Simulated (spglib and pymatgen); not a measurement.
## SrZn5 in P6/mmm

Space group P6/mmm (No. 191); a = b = 5.486 Å, c = 4.199 Å, α = β = 90.00°, γ = 120.00°

```tsv
atom	site	symmetry	x	y	z
Sr	1a	6/mmm	0.0000	0.0000	0.0000
Zn	2c	-6m2	0.3333	0.6667	0.0000
Zn	3g	mmm	0.5000	0.5000	0.5000
```

### Question
Expand the sites to the full conventional cell.

### Answer
6 atoms, in fractional coordinates:

| atom | x | y | z |
|---|---|---|---|
| Sr | 0.0000 | 0.0000 | 0.0000 |
| Zn | 0.3333 | 0.6667 | 0.0000 |
| Zn | 0.6667 | 0.3333 | 0.0000 |
| Zn | 0.0000 | 0.5000 | 0.5000 |
| Zn | 0.5000 | 0.0000 | 0.5000 |
| Zn | 0.5000 | 0.5000 | 0.5000 |

Coordinates from mp-638 of the Materials Project (computed, not measured). (spglib and pymatgen; tolerance 0.01 Å.)
